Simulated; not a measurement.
Potential energy curve for HF, singlet.

CASSCF(8,5)/def2-SVP; MRCISD+Q = FIC MRCISD+Q on CASSCF(8,5)/def2-SVP, frozen core run with an electronic-structure code; UKS-PBE = unrestricted PBE/def2-SVP.

Total energies in hartree (comparable only within one method and basis):

```json
[
 {"R / Å": "0.74", "CASSCF(8,5)": "-99.89838", "MRCISD+Q": "-100.07984", "UKS-PBE": "-100.19063"},
 {"R / Å": "0.78", "CASSCF(8,5)": "-99.92535", "MRCISD+Q": "-100.10718", "UKS-PBE": "-100.21867"},
 {"R / Å": "0.84", "CASSCF(8,5)": "-99.94809", "MRCISD+Q": "-100.13027", "UKS-PBE": "-100.24308"},
 {"R / Å": "0.86", "CASSCF(8,5)": "-99.95214", "MRCISD+Q": "-100.13438", "UKS-PBE": "-100.24769"},
 {"R / Å": "0.89", "CASSCF(8,5)": "-99.95569", "MRCISD+Q": "-100.13797", "UKS-PBE": "-100.25207"},
 {"R / Å": "0.92", "CASSCF(8,5)": "-99.95675", "MRCISD+Q": "-100.13901", "UKS-PBE": "-100.25394"},
 {"R / Å": "0.95", "CASSCF(8,5)": "-99.95583", "MRCISD+Q": "-100.13800", "UKS-PBE": "-100.25380"},
 {"R / Å": "0.96", "CASSCF(8,5)": "-99.95516", "MRCISD+Q": "-100.13728", "UKS-PBE": "-100.25337"},
 {"R / Å": "1.03", "CASSCF(8,5)": "-99.94660", "MRCISD+Q": "-100.12823", "UKS-PBE": "-100.24639"},
 {"R / Å": "1.08", "CASSCF(8,5)": "-99.93763", "MRCISD+Q": "-100.11869", "UKS-PBE": "-100.23832"},
 {"R / Å": "1.14", "CASSCF(8,5)": "-99.92512", "MRCISD+Q": "-100.10530", "UKS-PBE": "-100.22658"},
 {"R / Å": "1.25", "CASSCF(8,5)": "-99.90038", "MRCISD+Q": "-100.07838", "UKS-PBE": "-100.20222"},
 {"R / Å": "1.40", "CASSCF(8,5)": "-99.86824", "MRCISD+Q": "-100.04232", "UKS-PBE": "-100.16817"},
 {"R / Å": "1.48", "CASSCF(8,5)": "-99.85322", "MRCISD+Q": "-100.02494", "UKS-PBE": "-100.15093"},
 {"R / Å": "1.65", "CASSCF(8,5)": "-99.82729", "MRCISD+Q": "-99.99396", "UKS-PBE": "-100.11780"},
 {"R / Å": "1.85", "CASSCF(8,5)": "-99.80658", "MRCISD+Q": "-99.96832", "UKS-PBE": "-100.08818"},
 {"R / Å": "2.02", "CASSCF(8,5)": "-99.79561", "MRCISD+Q": "-99.95448", "UKS-PBE": "-100.07307"},
 {"R / Å": "2.28", "CASSCF(8,5)": "-99.78658", "MRCISD+Q": "-99.94301", "UKS-PBE": "-100.05937"},
 {"R / Å": "2.48", "CASSCF(8,5)": "-99.78327", "MRCISD+Q": "-99.93882", "UKS-PBE": "-100.05303"},
 {"R / Å": "2.75", "CASSCF(8,5)": "-99.78118", "MRCISD+Q": "-99.93618", "UKS-PBE": "-100.04763"},
 {"R / Å": "3.23", "CASSCF(8,5)": "-99.78005", "MRCISD+Q": "-99.93475", "UKS-PBE": "-100.04278"},
 {"R / Å": "3.63", "CASSCF(8,5)": "-99.77983", "MRCISD+Q": "-99.93447", "UKS-PBE": "-100.04095"}
]
```

The unrestricted determinant behind UKS-PBE is spin-contaminated at 1.85 to 3.63 Å (<S²> up to 0.9, against 0.00 for a pure singlet).
